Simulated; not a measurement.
Bond length: PBE against PBE0 for 6 species with C–H bonds (Å; each level at its own relaxed geometries; where no basis is named, def2-SVP; DFT functionals carry a dispersion term only where D3 is named).

```tsv
species	quantity	PBE
[C3H9O3Si]+, singlet	mean C–H bond	1.106
Ga(OiPr)3, singlet	mean C–H bond	1.111
AlH3(NMe2Et), singlet	mean C–H bond	1.109
Ge(OEt)4, singlet	mean C–H bond	1.111
Si(OAc)4, singlet	mean C–H bond	1.107
HMDS, singlet	mean C–H bond	1.110
```

Q: Predict the sign and size of the difference between PBE and PBE0 for these rows.

A: Over these rows PBE lies above PBE0 in 6 and below it in 0. Mean signed difference +0.008 Å (median +0.008), mean absolute 0.008 Å. Range: +0.008 (Ga(OiPr)3, singlet) to +0.009 ([C3H9O3Si]+, singlet); nearest: Ga(OiPr)3, singlet; AlH3(NMe2Et), singlet; Si(OAc)4, singlet; HMDS, singlet.

| species | quantity | PBE | PBE0 | PBE − PBE0 |
|---|---|---|---|---|
| [C3H9O3Si]+, singlet | mean C–H bond | 1.106 | 1.097 | +0.009 |
| Ga(OiPr)3, singlet | mean C–H bond | 1.111 | 1.102 | +0.008 |
| AlH3(NMe2Et), singlet | mean C–H bond | 1.109 | 1.101 | +0.008 |
| Ge(OEt)4, singlet | mean C–H bond | 1.111 | 1.102 | +0.009 |
| Si(OAc)4, singlet | mean C–H bond | 1.107 | 1.098 | +0.008 |
| HMDS, singlet | mean C–H bond | 1.110 | 1.102 | +0.008 |

PBE0 is itself an approximate functional, so these are differences between two approximations. How the rows were picked: each rests on the lowest structure that PBE0 found for a species, here main-group singlets alone whose bonds of this kind lie within 0.06 Å of each other, and only if it has the bonds drawn (isomer and cluster sets apart). 32 such values of this class stand on points that pass the checks (modes over 15 cm⁻¹, clear bonding, no singlet with degenerate open orbitals and, where defined, T1 under 0.022 for singlets or 0.03 for open shells and <S²> within 0.1 of the pure value); species with a large T1 in CCSD(T) are not taken. For 30 of them PBE reaches like points (same bonds, angles within 12°, torsions within 30°, angle sums at three-coordinate atoms within 8°) that pass too; the other 2 are left out, so the spread may be understated. These 6, one a species, are a random draw from those not tabulated elsewhere. Differences are taken before rounding.
